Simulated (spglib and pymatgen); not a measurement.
Simulated powder pattern, Cu Kα, λ = 1.54184 Å (kinematic, ideal powder, no thermal factors, no anomalous dispersion; the 14 strongest lines at most, above 1 %, up to 2θ = 90°):

```tsv
2θ (°)	I/Imax (%)
30.88	5.8
33.42	4.8
38.05	100
42.25	5.1
44.23	2.9
46.14	3.1
54.91	9.5
62.82	3.6
64.33	5.3
65.83	3.4
68.76	20
74.47	2.1
77.26	10
81.39	3.8
```

Problem. To which candidate does the pattern belong?
(A) CdI2, R3m, hexagonal axes (No. 160), a = b = 4.2906 Å, c = 131.0520 Å, α = β = 90.00°, γ = 120.00°
(B) CdAg, Cmmm (No. 65), a = 3.3612 Å, b = 4.7986 Å, c = 4.6933 Å, α = β = γ = 90.00°
(C) Ca3Cd2, P4₂/mnm (No. 136), a = b = 8.7946 Å, c = 8.0705 Å, α = β = γ = 90.00°
(D) Cd8Ag5, I-43m (No. 217), a = b = c = 10.0323 Å, α = β = γ = 90.00°

Solution. D, Cd8Ag5, I-43m (No. 217), a = b = c = 10.0323 Å, α = β = γ = 90.00°

Other candidates: CdI2, DFT-relaxed, Materials Project mp-1188728; Ca3Cd2, DFT-relaxed, Materials Project mp-18167; CdAg, DFT-relaxed, Materials Project mp-1226716.

The structure is the DFT-relaxed one (GGA, GGA+U or r2SCAN) of Materials Project entry mp-567857. By spglib and pymatgen, symprec 0.01 Å.
